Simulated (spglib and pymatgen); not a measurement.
A powder of ScZn₃ is hexagonal.

Simulated powder pattern, Cu Kα, λ = 1.54184 Å (kinematic, ideal powder, no thermal factors, no anomalous dispersion; the 18 strongest lines at most, above 1 %, up to 2θ = 90°):

```json
[
 {"2θ (°)": "17.46", "I/Imax (%)": "6.6"},
 {"2θ (°)": "27.05", "I/Imax (%)": "1.3"},
 {"2θ (°)": "30.48", "I/Imax (%)": "1.4"},
 {"2θ (°)": "35.34", "I/Imax (%)": "26"},
 {"2θ (°)": "41.20", "I/Imax (%)": "100"},
 {"2θ (°)": "41.69", "I/Imax (%)": "22"},
 {"2θ (°)": "45.52", "I/Imax (%)": "1.2"},
 {"2θ (°)": "52.10", "I/Imax (%)": "3.2"},
 {"2θ (°)": "55.77", "I/Imax (%)": "13"},
 {"2θ (°)": "58.53", "I/Imax (%)": "1.7"},
 {"2θ (°)": "63.44", "I/Imax (%)": "16"},
 {"2θ (°)": "74.75", "I/Imax (%)": "2.4"},
 {"2θ (°)": "75.76", "I/Imax (%)": "15"},
 {"2θ (°)": "78.48", "I/Imax (%)": "12"},
 {"2θ (°)": "78.81", "I/Imax (%)": "17"},
 {"2θ (°)": "82.83", "I/Imax (%)": "1.2"},
 {"2θ (°)": "89.44", "I/Imax (%)": "3.0"}
]
```

Question: Index the lines and give the lattice centring and cell parameters.

Answer: Centring P, a = 5.865 Å, b = 5.865 Å, c = 4.333 Å, α = 90.00°, β = 90.00°, γ = 120.00°. Lines: 17.46° (1 0 -1 0), 27.05° (1 0 -1 1), 30.48° (1 1 -2 0), 35.34° (2 0 -2 0), 41.20° (2 0 -2 1), 41.69° (0002), 45.52° (1 0 -1 2), 52.10° (2 1 -3 1), 55.77° (2 0 -2 2), 58.53° (3 0 -3 1), 63.44° (2 2 -4 0), 74.75° (4 0 -4 0), 75.76° (2 0 -2 3), 78.48° (4 0 -4 1), 78.81° (2 2 -4 2), 82.83° (3 2 -5 0), 89.44° (4 0 -4 2). The structure behind the pattern has space group P6₃/mmc (No. 194); the lines alone need not fix it.

Structure: Materials Project mp-862260, relaxed with DFT. By spglib and pymatgen, symprec 0.01 Å.
